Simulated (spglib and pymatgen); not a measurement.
Space group P-1 (No. 2); a = 5.584 Å, b = 7.124 Å, c = 8.487 Å, α = 69.67°, β = 75.38°, γ = 71.45°

| atom | site | symmetry | x | y | z |
|---|---|---|---|---|---|
| Ti | 2i | 1 | 0.7281 | 0.3256 | 0.4238 |
| Ti | 2i | 1 | 0.2828 | 0.1709 | 0.5820 |
| Ti | 2i | 1 | 0.3476 | 0.6560 | 0.2039 |
| Ti | 2i | 1 | 0.3488 | 0.1557 | 0.2069 |
| Ti | 1a | -1 | 0.0000 | 0.0000 | 0.0000 |
| Ti | 1c | -1 | 0.0000 | 0.5000 | 0.0000 |
| O | 2i | 1 | 0.3126 | 0.4692 | 0.4581 |
| O | 2i | 1 | 0.0719 | 0.1957 | 0.4194 |
| O | 2i | 1 | 0.5850 | 0.1350 | 0.3674 |
| O | 2i | 1 | 0.5921 | 0.1548 | 0.6749 |
| O | 2i | 1 | 0.0168 | 0.1924 | 0.7610 |
| O | 2i | 1 | 0.6251 | 0.1472 | 0.0208 |
| O | 2i | 1 | 0.0817 | 0.1969 | 0.0812 |
| O | 2i | 1 | 0.2597 | 0.4620 | 0.1366 |
| O | 2i | 1 | 0.7167 | 0.5117 | 0.2035 |

**Question.** How many optical modes are there at Γ, of which symmetry, and which show in IR and Raman spectra?

**Answer.** Point group -1, 28 atoms in the primitive cell, 84 modes. Γ = 39Ag + 45Au. Acoustic: 3Au. IR active: 42Au. Raman active: 39Ag. Silent: none. (Labels as in phonopy's character tables, standard setting.)

**Question.** State what symmetry allows for the dielectric, piezoelectric and elastic tensors.

**Answer.** 
| Quantity | Result |
|---|---|
| Point group | -1 |
| Centre of inversion | yes |
| Chiral (Sohncke) group | no |
| Spontaneous polarisation | forbidden |
| Dielectric tensor | 6 independent; non-zero ε11, ε22, ε33, ε23, ε13, ε12 |
| Piezoelectric tensor | all zero |
| Elastic tensor | 21 independent; non-zero C11, C12, C13, C14, C15, C16, C22, C23, C24, C25, C26, C33, C34, C35, C36, C44, C45, C46, C55, C56, C66 |

(Cartesian frame: a along x, b in the xy plane; Voigt indices.)

Structure: Materials Project mp-748, relaxed with DFT. Worked out with spglib and pymatgen to 0.01 Å.
